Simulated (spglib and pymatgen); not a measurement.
**InGaAs$_{2}$: one structure**

Space group P-4m2 (No. 115); a = b = 4.2250 Å, c = 5.9622 Å, α = β = γ = 90.00°

```tsv
atom	site	symmetry	x	y	z
In	1d	-4m2	0.0000	0.0000	0.5000
Ga	1b	-4m2	0.5000	0.5000	0.0000
As	2g	2mm.	0.0000	0.5000	0.2315
```

**Question.** List the spots of the zero-order Laue zone for the beam along [100].

**Answer.** one of each Friedel pair, out to 0.69 1/Å (kinematic intensities, thin crystal, no double diffraction; above 0.5 % of the strongest):

```tsv
hkl	g (1/Å)	d (Å)	I (%)
001	0.168	5.962	0.8
010	0.237	4.225	2.8
011	0.290	3.447	100
0 1 -1	0.290	3.447	100
002	0.335	2.981	0.9
012	0.411	2.436	3.0
0 1 -2	0.411	2.436	3.0
020	0.473	2.112	96
003	0.503	1.987	6.5
013	0.556	1.798	34
0 1 -3	0.556	1.798	34
022	0.580	1.724	0.6
0 2 -2	0.580	1.724	0.6
004	0.671	1.491	44
023	0.691	1.448	3.4
0 2 -3	0.691	1.448	3.4
```

Structure: Materials Project mp-1223781, relaxed with DFT. Analysis: spglib and pymatgen, 0.01 Å.
